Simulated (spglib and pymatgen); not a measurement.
```cif
data_As3F18Na3
_chemical_formula_sum 'Na3 As3 F18'
_space_group_name_H-M_alt 'R-3 :H'
_space_group_IT_number 148
_space_group_name_Hall '-R 3'
_cell_length_a 5.09663
_cell_length_b 5.09663
_cell_length_c 14.12188
_cell_angle_alpha 90.000
_cell_angle_beta 90.000
_cell_angle_gamma 120.000
loop_
_atom_site_label
_atom_site_type_symbol
_atom_site_symmetry_multiplicity
_atom_site_Wyckoff_symbol
_atom_site_fract_x
_atom_site_fract_y
_atom_site_fract_z
_atom_site_occupancy
Na1 Na 3 b 0.00000 0.00000 0.50000 1
As1 As 3 a 0.00000 0.00000 0.00000 1
F1 F 18 f 0.00466 0.28139 0.07140 1
```

### Question
Describe the stacking of atomic layers parallel to (012) and the surface mesh of an ideal cut.

### Answer
Surface mesh 5.097 Å × 5.551 Å, angle 90.0°, area 28.29 Å². The stacking repeats (up to a lateral shift) every 3.743 Å. Layers (atoms within 0.1 Å grouped), per mesh:

```
layer  height (Å)  atoms  formal charge  gap to next (Å)
-----  ----------  -----  -------------  ---------------
1            0.00      F             -1             0.57
2            0.57      F             -1             1.08
3            1.65     F2             -2             0.51
4            2.16  As Na             +6             0.51
5            2.66     F2             -2             1.08
```

With formal charges Na +1, As +5, F -1: the layers are charged, but a repeat unit that starts at layer 2 has no dipole, Tasker type II (non-polar for that cut).

Coordinates from mp-1079088 of the Materials Project (computed, not measured). Analysis: spglib and pymatgen, 0.01 Å.
